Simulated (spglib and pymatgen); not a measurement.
# Zr2CuGe4 in Cmcm

Space group Cmcm (No. 63); a = 3.8369 Å, b = 33.5588 Å, c = 3.8120 Å, α = β = γ = 90.00°

| atom | site | symmetry | x | y | z |
|---|---|---|---|---|---|
| Zr | 4c | m2m | 0.0000 | 0.3224 | 0.2500 |
| Zr | 4c | m2m | 0.0000 | 0.0472 | 0.2500 |
| Cu | 4c | m2m | 0.0000 | 0.2501 | 0.7500 |
| Ge | 4c | m2m | 0.0000 | 0.1132 | 0.7500 |
| Ge | 4c | m2m | 0.0000 | 0.2024 | 0.2500 |
| Ge | 4c | m2m | 0.0000 | 0.4728 | 0.2500 |
| Ge | 4c | m2m | 0.0000 | 0.6129 | 0.2500 |

Task: Decompose the zone-centre vibrations into irreducible representations and say which are IR or Raman active.

Result: Point group mmm, 14 atoms in the primitive cell, 42 modes. Γ = 7Ag + 7B1g + 7B3g + 7B1u + 7B2u + 7B3u. Acoustic: B1u + B2u + B3u. IR active: 6B1u + 6B2u + 6B3u. Raman active: 7Ag + 7B1g + 7B3g. Silent: none. (Labels as in phonopy's character tables, standard setting.)

Coordinates from mp-18279 of the Materials Project (computed, not measured). (spglib and pymatgen; tolerance 0.01 Å.)
